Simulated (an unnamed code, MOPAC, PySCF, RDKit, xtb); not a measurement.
Noncovalent pair: AsH3 (SMILES [AsH3]) (first 4 atoms) with CH3Br (SMILES CBr); geometry from B3LYP-D3(BJ)/def2-TZVP, rigid monomers moved along the line of their centres of mass till As1···Br6 is 5.30 Å.
(charge 0, multiplicity 1):
```xyz
9

As    -0.16201     0.17630    -0.31536
H     -1.20082    -0.91809    -0.51506
H      0.96449    -0.83069    -0.13224
H      0.09796     0.29751    -1.81487
C     -1.17193     0.74158     4.94069
Br    -1.01162    -1.19914     4.72984
H     -1.00680     1.18443     3.96453
H     -0.41742     1.05612     5.65304
H     -2.17098     0.94877     5.30763
```

Interaction energies are E(AB) − E(A) − E(B) at the monomers' geometry in the complex; basis-set methods are counterpoise corrected. Rows marked so take none. RDKit's UFF carries no charges.

Correlated levels freeze the cores. Filled d and f shells under p-block atoms count as core. Rows in 6-31G* carry no dispersion term and start afresh at each structure (6-31G* with six Cartesian d functions); the Pople sets are all-electron and without relativity. MP2/6-31G* freezes PySCF's default core, which leaves 3d correlated. The state reached by PM7 isn't checked; PM7 holds dispersion and hydrogen-bond terms.

The values were computed with the unnamed code (Gaussian basis) for Hartree–Fock, density functionals and correlated methods; MOPAC for PM7 (differences of heats of formation); PySCF for 6-31G* rows; RDKit for the force fields; xtb for the GFN methods. Values without a source in brackets are computed.

```
level                            interaction energy (kcal/mol)
-------------------------------  -----------------------------
UFF                                                      -0.31
PM7                                                      -0.37
GFN1-xTB                                                 -0.39
BP86/6-31G* (no counterpoise)                              [?]
B3LYP/6-31G*                                               [?]
M06-2X/6-31G* (no counterpoise)                          -0.59
MP2/6-31G*                                               -0.51
MP2/6-31G* (no counterpoise)                             -0.61
CCSD/aug-cc-pVDZ                                         -0.50
```

Task: What belongs in the gaps?

Result: 
- BP86/6-31G* (no counterpoise), interaction energy (kcal/mol): -0.15
- B3LYP/6-31G*, interaction energy (kcal/mol): -0.21

The unnamed code is an electronic-structure program.
